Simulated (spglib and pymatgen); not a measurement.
Space group R-3, hexagonal axes (No. 148); a = b = 9.988 Å, c = 18.655 Å, α = β = 90.00°, γ = 120.00°

```tsv
atom	site	symmetry	x	y	z
Sr	18f	1	0.2429	0.2605	0.0944
Sr	3b	-3.	0.0000	0.0000	0.5000
Sr	6c	3.	0.0000	0.0000	0.2945
Ag	18f	1	0.0250	0.4231	0.0622
```

Expand the sites to the full conventional cell.

45 atoms, in fractional coordinates:

```csv
atom,x,y,z
Sr,0.0176,0.7571,0.0944
Sr,0.0728,0.6491,0.7611
Sr,0.0904,0.4062,0.5723
Sr,0.2429,0.2605,0.0944
Sr,0.2605,0.0176,0.9056
Sr,0.3157,0.9096,0.5723
Sr,0.3509,0.4238,0.7611
Sr,0.4062,0.3157,0.4277
Sr,0.4238,0.0728,0.2389
Sr,0.5762,0.9272,0.7611
Sr,0.5938,0.6843,0.5723
Sr,0.6491,0.5762,0.2389
Sr,0.6843,0.0904,0.4277
Sr,0.7395,0.9824,0.0944
Sr,0.7571,0.7395,0.9056
Sr,0.9096,0.5938,0.4277
Sr,0.9272,0.3509,0.2389
Sr,0.9824,0.2429,0.9056
Sr,0.0000,0.0000,0.5000
Sr,0.3333,0.6667,0.1667
Sr,0.6667,0.3333,0.8333
Sr,0.0000,0.0000,0.2945
Sr,0.0000,0.0000,0.7055
Sr,0.3333,0.6667,0.3722
Sr,0.3333,0.6667,0.9612
Sr,0.6667,0.3333,0.0388
Sr,0.6667,0.3333,0.6278
Ag,0.0250,0.4231,0.0622
Ag,0.0648,0.3083,0.3955
Ag,0.0898,0.7314,0.2711
Ag,0.2436,0.9352,0.3955
Ag,0.2686,0.3583,0.2711
Ag,0.3083,0.2436,0.6045
Ag,0.3583,0.0898,0.7289
Ag,0.3981,0.9750,0.0622
Ag,0.4231,0.3981,0.9378
Ag,0.5769,0.6019,0.0622
Ag,0.6019,0.0250,0.9378
Ag,0.6417,0.9102,0.2711
Ag,0.6917,0.7564,0.3955
Ag,0.7314,0.6417,0.7289
Ag,0.7564,0.0648,0.6045
Ag,0.9102,0.2686,0.7289
Ag,0.9352,0.6917,0.6045
Ag,0.9750,0.5769,0.9378
```

Coordinates from mp-30357 of the Materials Project (computed, not measured). By spglib and pymatgen, symprec 0.01 Å.
